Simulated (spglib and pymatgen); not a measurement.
Space group C2/m (No. 12); a = 11.068 Å, b = 7.220 Å, c = 7.145 Å, α = 90.00°, β = 125.80°, γ = 90.00°

```json
[
 {"atom": "Co", "site": "2c", "symmetry": "2/m", "x": "0.5000", "y": "0.5000", "z": "0.5000"},
 {"atom": "H", "site": "4i", "symmetry": "m", "x": "0.2694", "y": "0.0000", "z": "0.3210"},
 {"atom": "H", "site": "4i", "symmetry": "m", "x": "0.1913", "y": "0.0000", "z": "0.0504"},
 {"atom": "H", "site": "8j", "symmetry": "1", "x": "0.3898", "y": "0.1945", "z": "0.2318"},
 {"atom": "H", "site": "8j", "symmetry": "1", "x": "0.0457", "y": "0.2616", "z": "0.2808"},
 {"atom": "Br", "site": "4i", "symmetry": "m", "x": "0.2836", "y": "0.0000", "z": "0.6572"},
 {"atom": "O", "site": "4i", "symmetry": "m", "x": "0.2885", "y": "0.0000", "z": "0.2014"},
 {"atom": "O", "site": "8j", "symmetry": "1", "x": "0.0428", "y": "0.2014", "z": "0.7441"}
]
```

**Question.** Decompose the zone-centre vibrations into irreducible representations and say which are IR or Raman active.

**Answer.** Point group 2/m, 21 atoms in the primitive cell, 63 modes. Γ = 17Ag + 13Bg + 14Au + 19Bu. Acoustic: Au + 2Bu. IR active: 13Au + 17Bu. Raman active: 17Ag + 13Bg. Silent: none. (Labels as in phonopy's character tables, standard setting.)

Structure: Materials Project mp-510271, relaxed with DFT. Worked out with spglib and pymatgen to 0.01 Å.
